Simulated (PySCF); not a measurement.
Gas-phase reaction: 4 SiH2 + H2 ⇌ i-Si4H10

Method: PySCF energies plus ideal-gas RRHO corrections (1 bar). † marks an energy on the PBE0/def2-TZVP geometry and frequencies; other levels use their own. MP2 freezes the core. 6-31G* has spherical d functions here. All species are closed-shell singlets. MP2 isn't extrapolated to the basis-set limit.

```csv
level,"ΔH°(298 K), kJ"
HF/6-31G*,?
HF/def2-TZVP†,-856
MP2/def2-SVP†,?
MP2/def2-TZVPP†,?
PBE/def2-SVP,-971
PBE0/def2-SVP†,?
r2SCAN/def2-TZVP†,-1020
ωB97M-V/def2-TZVP†,-908
```

### Question
Some entries are withheld; supply them.

### Answer

- HF/6-31G*, ΔH°(298 K), kJ: -843
- MP2/def2-SVP†, ΔH°(298 K), kJ: -952
- MP2/def2-TZVPP†, ΔH°(298 K), kJ: -972
- PBE0/def2-SVP†, ΔH°(298 K), kJ: -996
